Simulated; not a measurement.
Dissociation curve of SMILES CC. The C1–C5 bond (C1 also carries H, H, H; C5 carries H, H, H) is pulled apart rigidly from the PBE0/def2-TZVP optimised geometry.

Calculation: the program with FIC MRCISD+Q on CASSCF(2,2)/cc-pVTZ, frozen core.

**Question.** Relative to R = 1.52 Å, what are the energies at R = 1.65, 2.06, 2.29, 3.37 Å?

**Answer.** 6.4 mEh at 1.65 Å, 66.5 mEh at 2.06 Å, 100.8 mEh at 2.29 Å, 172.9 mEh at 3.37 Å.
